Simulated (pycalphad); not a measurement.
An equivalent pycalphad script:

```python
from pycalphad import Database, equilibrium, calculate, variables as v
import numpy as np
db = Database('COST507.tdb')
comps = ['ZR', 'AL', 'VA']
phases = ['AL2ZR', 'AL2ZR3', 'AL3ZR', 'AL3ZR2', 'AL3ZR5', 'AL4ZR5', 'ALZR', 'ALZR2', 'ALZR3', 'BCC_A2', 'FCC_A1', 'HCP_A3', 'LIQUID', 'OMEGA']
eq = equilibrium(db, comps, phases, {v.X('AL'): 0.038, v.T: np.arange(2300, 499, -100), v.P: 101325, v.N: 1}, output=['HM', 'SM'])
```

Computed with pycalphad from the COST 507 light-alloy database (1999), at 1 atm. These are 1990s assessments: newer ones move some temperatures and phases. Phase fractions are per mole of atoms. Diffusion is slow at the low end, where real alloys seldom reach equilibrium.

Results at three of the temperatures:

```
T = 2300.00 K, P = 101325 Pa, N = 1 mol of atoms
G = -178502 J/mol, H = 84286 J/mol, S = 114.26 J/(mol K)  (SER reference)
chemical potentials (J/mol): Zr -175540, Al -253464
phase             fraction      x(Zr)      x(Al)
LIQUID              1.0000     0.9620     0.0380
```

```
T = 1900.00 K, P = 101325 Pa, N = 1 mol of atoms
G = -135714 J/mol, H = 49114 J/mol, S = 97.28 J/(mol K)  (SER reference)
chemical potentials (J/mol): Zr -133281, Al -197285
phase             fraction      x(Zr)      x(Al)
BCC_A2              1.0000     0.9620     0.0380
```

```
T = 1200.00 K, P = 101325 Pa, N = 1 mol of atoms
G = -72243 J/mol, H = 27826 J/mol, S = 83.39 J/(mol K)  (SER reference)
chemical potentials (J/mol): Zr -69471, Al -142407
phase             fraction      x(Zr)      x(Al)
BCC_A2              1.0000     0.9620     0.0380
```

Changes of the phase set, refined by bisection:

| T (K) | phases above | phases below |
|---|---|---|
| 2080.4 | LIQUID | BCC_A2 + LIQUID |
| 1981.5 | BCC_A2 + LIQUID | BCC_A2 |
| 1165.8 | BCC_A2 | BCC_A2 + HCP_A3 |
| 1160.0 | BCC_A2 + HCP_A3 | HCP_A3 |
| 783.4 | HCP_A3 | ALZR3 + HCP_A3 |

Database names, with the compositions (at.%) that they take in these runs: ALZR3: Zr 75 Al 25. BCC_A2 is bcc; HCP_A3 is hcp.
